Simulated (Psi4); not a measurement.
CH8AsInO2 (SMILES [AsH3].[CH3][In]([OH])[OH]), singlet, geometry from GFN2-xTB (such geometries of metal compounds can be far from the true shape) (core potentials on In); B3LYP/def2-SVPD run with Psi4.

Here is a job for Psi4.
```
memory 2 GB

molecule mol {
0 1
  In    0.231695    0.293224    0.907746
  C     2.344351    0.886734    1.047704
  H     2.880711    0.076185    1.524850
  H     2.429164    1.793905    1.637786
  H     2.719777    1.054946    0.043285
  O    -0.574019   -1.259603    1.770319
  H    -1.525361   -1.241591    1.666256
  O    -1.213721    1.361464    0.060526
  H    -1.175301    2.314299    0.057479
  As   -0.405762   -0.672190   -1.903341
  H    -0.398791   -1.691039   -3.030670
  H    -0.832254    0.374039   -2.880965
  H    -1.825046   -1.001756   -1.620296
}

set basis def2-svpd
set reference rks

energy('b3lyp')
print_variables()
```

Question: What does Psi4 print? Leave out banner, timings and long lists.

Answer: 
```
   => Loading Basis Set <=

    Name: DEF2-SVPD
    Role: ORBITAL
    Keyword: BASIS

    !!!  WARNING: ECP capability is in beta. Please check occupations closely.  !!!

         ---------------------------------------------------------
                                   SCF
               by Justin Turney, Rob Parrish, Andy Simmonett
                          and Daniel G. A. Smith
                              RKS Reference
         ---------------------------------------------------------

  ==> Geometry <==

    Molecular point group: c1
    Full point group: C1

    Geometry (in Angstrom), charge = 0, multiplicity = 1:

       Center              X                  Y                   Z               Mass
    ------------   -----------------  -----------------  -----------------  -----------------
         IN           0.239754992228     0.304414685626     0.903875397631   114.903878776000
         C            2.352410992228     0.897924685626     1.043833397631    12.000000000000
         H            2.888770992228     0.087375685626     1.520979397631     1.007825032230
         H            2.437223992228     1.805095685626     1.633915397631     1.007825032230
         H            2.727836992228     1.066136685626     0.039414397631     1.007825032230
         O           -0.565959007772    -1.248412314374     1.766448397631    15.994914619570
         H           -1.517301007772    -1.230400314374     1.662385397631     1.007825032230
         O           -1.205661007772     1.372654685626     0.056655397631    15.994914619570
         H           -1.167241007772     2.325489685626     0.053608397631     1.007825032230
         AS          -0.397702007772    -0.660999314374    -1.907211602369    74.921594570000
         H           -0.390731007772    -1.679848314374    -3.034540602369     1.007825032230
         H           -0.824194007772     0.385229685626    -2.884835602369     1.007825032230
         H           -1.816986007772    -0.990565314374    -1.624166602369     1.007825032230

  Running in c1 symmetry.

  Rotational constants: A =      0.08495  B =      0.02771  C =      0.02629 [cm^-1]
  Rotational constants: A =   2546.66134  B =    830.68144  C =    788.02019 [MHz]
  Nuclear repulsion =  500.215479294886620

  Charge       = 0
  Multiplicity = 1
  Electrons    = 84
  Nalpha       = 42
  Nbeta        = 42

  ==> Algorithm <==

  SCF Algorithm Type is DF.
  DIIS enabled.
  MOM disabled.
  Fractional occupation disabled.
[...]
   @DF-RKS iter   5: -2619.08901341660066   -5.38617e-02   3.72946e-04 DIIS/ADIIS
   @DF-RKS iter   6: -2619.09159349783249   -2.58008e-03   1.51849e-04 DIIS/ADIIS
   @DF-RKS iter   7: -2619.09203758584090   -4.44088e-04   4.53119e-05 DIIS
   @DF-RKS iter   8: -2619.09207455022852   -3.69644e-05   1.79307e-05 DIIS
   @DF-RKS iter   9: -2619.09207901024092   -4.46001e-06   6.73045e-06 DIIS
   @DF-RKS iter  10: -2619.09207988348226   -8.73241e-07   7.29818e-07 DIIS
  Energy and wave function converged.

  ==> Post-Iterations <==

   Electrons on quadrature grid:
      Ntotal   =   84.0000049037 ; deviation = 4.904e-06

    Orbital Energies [Eh]
    ---------------------

    Doubly Occupied:

[...]
    Virtual:

[...]
    Final Occupation by Irrep:
              A
    DOCC [    42 ]
    NA   [    42 ]
    NB   [    42 ]

  @DF-RKS Final Energy: -2619.09207988348226

   => Energetics <=

    Nuclear Repulsion Energy =            500.2154792948866202
    One-Electron Energy =               -4710.8419744763541530
    Two-Electron Energy =                1692.7313939719799691
    DFT Exchange-Correlation Energy =    -101.1969786739945079
    Empirical Dispersion Energy =           0.0000000000000000
    VV10 Nonlocal Energy =                  0.0000000000000000
    Total Energy =                      -2619.0920798834822563

Computation Completed

Properties will be evaluated at   0.000000,   0.000000,   0.000000 [a0]

Properties computed using the SCF density matrix

 Multipole Moments:

 ------------------------------------------------------------------------------------
     Multipole            Electronic (a.u.)      Nuclear  (a.u.)        Total (a.u.)
 ------------------------------------------------------------------------------------

 L = 1.  Multiply by 2.5417464519 to convert [e a0] to [Debye]
 Dipole X            :         11.4350757          -10.9801150            0.4549606
 Dipole Y            :         14.3857087          -13.7388161            0.6468926
 Dipole Z            :         48.1185238          -48.6453462           -0.5268224
 Magnitude           :                                                    0.9502637

 ------------------------------------------------------------------------------------

  Variable Map:
  ----------------------------------------------------------------------------
[...]
  Array Variable Map:
  ----------------------------------------------------------------------------
[...]
[...]
```
